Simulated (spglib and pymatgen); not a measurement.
# LaPd₃S₄ in Pm-3n

Space group Pm-3n (No. 223); a = 6.7650 Å, b = 6.7650 Å, c = 6.7650 Å, α = 90.00°, β = 90.00°, γ = 90.00°

```tsv
atom	site	symmetry	x	y	z
La	2a	m-3.	0.0000	0.0000	0.0000
Pd	6c	-4m.2	0.0000	0.5000	0.2500
S	8e	.32	0.2500	0.2500	0.2500
```

Task: List all atoms of the conventional cell.

Result: 16 atoms, in fractional coordinates:

```tsv
atom	x	y	z
La	0.0000	0.0000	0.0000
La	0.5000	0.5000	0.5000
Pd	0.0000	0.5000	0.2500
Pd	0.0000	0.5000	0.7500
Pd	0.2500	0.0000	0.5000
Pd	0.5000	0.2500	0.0000
Pd	0.5000	0.7500	0.0000
Pd	0.7500	0.0000	0.5000
S	0.2500	0.2500	0.2500
S	0.2500	0.2500	0.7500
S	0.2500	0.7500	0.2500
S	0.2500	0.7500	0.7500
S	0.7500	0.2500	0.2500
S	0.7500	0.2500	0.7500
S	0.7500	0.7500	0.2500
S	0.7500	0.7500	0.7500
```

Structure: Materials Project mp-2889, relaxed with DFT. Worked out with spglib and pymatgen to 0.01 Å.
